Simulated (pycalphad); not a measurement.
All values are pycalphad results on the COST 507 light-alloy database (1999) (1 atm), not direct measurements. The data set is of 1999 and partly superseded. Diffusion is slow at the low end, where real alloys seldom reach equilibrium.

Molar enthalpy of Al-1.13W (at.%) in equilibrium (SER reference):

```
T (°C)  H (kJ/mol)          phases
------  ----------  --------------
1577         57.74          liquid
1502         55.35          liquid
1427         52.97          liquid
1352         50.60          liquid
1277         48.22          liquid
1202         45.84          liquid
1127         43.46          liquid
1052         40.99   liquid + AL4W
977          38.16   liquid + AL4W
902          35.52   liquid + AL4W
827          32.87   liquid + AL5W
752          30.40   liquid + AL5W
677          27.10  liquid + AL12W
602          15.48     fcc + AL12W
527          13.11     fcc + AL12W
452          10.84     fcc + AL12W
377           8.66     fcc + AL12W
302           6.54     fcc + AL12W
227           4.49     fcc + AL12W
```

Cooling from 1127 °C to 602 °C, across the freezing range, releases 28.0 kJ/mol, or 973 J/g. The slope is 32 J/(mol K) in the liquid and 32 J/(mol K) just below the solidus, where it includes any heat of precipitation. Liquidus 1062 °C, solidus 660 °C. Changes were sought between steps of 75 K, so a narrower field can be missed.

Database names, with the compositions (at.%) that they take in these runs: AL4W: Al 80 W 20; AL5W: Al 83 W 17; AL12W: Al 92 W 8.
